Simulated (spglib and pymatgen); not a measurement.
Space group P-62m (No. 189); a = b = 7.5640 Å, c = 4.0423 Å, α = β = 90.00°, γ = 120.00°

```json
[
 {"atom": "Sm", "site": "2c", "symmetry": "-6..", "x": "0.3333", "y": "0.6667", "z": "0.0000"},
 {"atom": "Zn", "site": "3g", "symmetry": "m2m", "x": "0.2866", "y": "0.2866", "z": "0.5000"},
 {"atom": "Zn", "site": "3f", "symmetry": "m2m", "x": "0.0000", "y": "0.1898", "z": "0.0000"},
 {"atom": "Ge", "site": "3g", "symmetry": "m2m", "x": "0.6159", "y": "0.6159", "z": "0.5000"}
]
```

Task: Compute the powder pattern for Cu Kα radiation (λ = 1.54184 Å).

Result: Simulated powder pattern, Cu Kα, λ = 1.54184 Å (kinematic, ideal powder, no thermal factors, no anomalous dispersion; the 30 strongest lines at most, above 1 %, up to 2θ = 90°):

```csv
2θ (°),I/Imax (%),hkl
23.52,7.5,(1 1 -2 0)
27.23,6.5,(2 0 -2 0)
32.42,100,(1 1 -2 1)
35.27,15,(2 0 -2 1)
36.28,23,(2 1 -3 0)
41.35,32,(3 0 -3 0)
42.83,52,(2 1 -3 1)
44.84,24,(0002)
50.22,13,(3 1 -4 0)
51.25,1.9,(1 1 -2 2)
53.26,2.0,(2 0 -2 2)
53.50,14,(2 2 -4 1)
55.45,5.5,(3 1 -4 1)
58.99,11,(2 1 -3 2)
61.73,3.4,(3 2 -5 0)
62.63,18,(3 0 -3 2)
65.27,4.4,(4 1 -5 0)
66.36,6.1,(3 2 -5 1)
69.58,9.5,(3 1 -4 2)
69.78,20,(4 1 -5 1)
74.80,8.6,(1 1 -2 3)
75.40,2.1,(3 3 -6 0)
77.03,5.7,(4 2 -6 0)
79.47,3.2,(3 2 -5 2)
81.29,7.4,(2 1 -3 3)
81.88,1.8,(5 1 -6 0)
82.69,4.6,(4 1 -5 2)
86.07,2.3,(5 1 -6 1)
89.26,3.3,(2 2 -4 3)
89.84,3.0,(6 0 -6 0)
```

Structure: Materials Project mp-11668, relaxed with DFT. Worked out with spglib and pymatgen to 0.01 Å.
